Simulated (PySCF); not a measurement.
Gas-phase reaction: SiOF2 + 3 SiF4 = F2O + 4 SiF3

Computed with PySCF and rigid-rotor harmonic-oscillator thermochemistry at 1 bar. † marks an energy on the PBE0/def2-TZVP geometry and frequencies; other levels use their own. 6-31G* has spherical d functions here. Open shells (unrestricted): SiF3 (multiplicity 2); the rest are closed-shell singlets. B3LYP is the form with VWN-RPA correlation. SiOF2: computed as isolated molecules; such fragments, hydroxides, amides, oligomers or adducts are transient or little studied in the gas.

ωB97M-V/def2-TZVP† gives ΔH°(298 K) = 1752 kJ.

What do B3LYP/6-31G*, HF/def2-TZVP†, PBE0/def2-SVP† give?

B3LYP/6-31G*: 1636 kJ; HF/def2-TZVP†: 1677 kJ; PBE0/def2-SVP†: 1601 kJ. For scale, ΔH°(298 K) is 1752 kJ at this level, 1716 kJ at ωB97X-V/def2-TZVP†, and runs from 1525 to 1808 kJ over the 20 levels computed.
